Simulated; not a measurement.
H2I2Si, charge +1, doublet, at the geometry of the source list (a state made from the parent by changing its charge; the spin is typed, not shown lowest) (core potentials on I). Base run: PBE/def2-SVP.

Geometry (Å):
```xyz
5

Si    -0.0039    -0.2658     0.0055
I      2.0155     1.1341     0.0051
I     -1.9811     1.1920    -0.0534
H     -0.0329    -1.0043     1.2514
H      0.0024    -1.0560    -1.2086
```
Charge +1, spin multiplicity 2.
Orbitals are unrestricted.
All else is at the program's defaults.

Each row names what was changed in the base input (with any setting that the change needs).

| change | basis functions | E (Eh) |
|---|---|---|
| base | 80 | -885.55040 |
| basis = x2c-SVPall; relativity = none | 100 | -13744.33602 |
| basis = x2c-TZVPall; relativity = spin-free X2C; nucleus = Gaussian | 169 | -14521.20705 |
| basis = ANO-RCC-VDZP; relativity = spin-free X2C | 114 | -14521.29083 |
| basis = ANO-RCC-VDZP; relativity = none | 114 | -13644.50334 |
| basis = ANO-RCC-VDZP; relativity = spin-free X2C; nucleus = Gaussian | 114 | -14520.81376 |
| basis = x2c-TZVPall; relativity = spin-free X2C | 169 | -14521.61110 |
| basis = x2c-SVPall; relativity = spin-free X2C | 100 | -14519.90195 |
| basis = x2c-TZVPall; relativity = none | 169 | -13824.07090 |
| basis = x2c-SVPall; relativity = spin-free X2C; nucleus = Gaussian | 100 | -14519.54496 |

Totals shift with the method and basis; they matter in differences.

The program warned in this series: the basis is contracted for relativity, which the run leaves out.

Basis sets contracted for a relativistic Hamiltonian are a mismatch without it, so the rows without relativity aren't non-relativistic limits. No row has spin-orbit coupling; sets with core potentials leave out the core electrons.
